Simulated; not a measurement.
System: SiCl₃, net charge -1, singlet state. It need not be the lowest isomer of its formula. Whether it binds its extra electron was not tested at this geometry. 
Coordinates optimised at B3LYP-D3(BJ)/def2-TZVP:
```xyz
4

Si     0.0278     0.0250     0.8566
Cl     1.7242    -0.8743    -0.2661
Cl    -1.6233    -1.0724    -0.1515
Cl    -0.1238     1.9262    -0.2878
```
Charge -1, spin multiplicity 1.

Total electronic energies in hartree. Valence correlation only, unless marked. Spin-orbit coupling is left out. Non-relativistic. CBS(X,Y): correlation extrapolated as X^-3; Hartree-Fock from the larger set.

| level | program | energy (Eh) |
|---|---|---|
| RI-HF/cc-pV(Q+d)Z | unnamed code | -1667.71270 |
| PBE0-D4/def2-TZVPD | unnamed code + dftd4 | -1669.79028 |
| HSE06/def2-TZVPD | unnamed code | -1669.75524 |
| wB97M-V/def2-TZVPD | unnamed code | -1670.28233 |
| RI-MP2/aug-cc-pV(T+d)Z | unnamed code | -1668.40684 |
| SCS-MP2/cc-pV(5+d)Z | unnamed code | -1668.49734 |
| CCSD/CBS(aug-cc-pV(T+d)Z,aug-cc-pV(Q+d)Z) | unnamed code | -1668.5638 |
| CCSD(T)/STO-3G | unnamed code | -1649.51402 |
| CCSD(T)/CBS(aug-cc-pV(T+d)Z,aug-cc-pV(Q+d)Z) | unnamed code | -1668.6093 |

Totals of different functionals don't rank their quality; only differences between species are comparable.
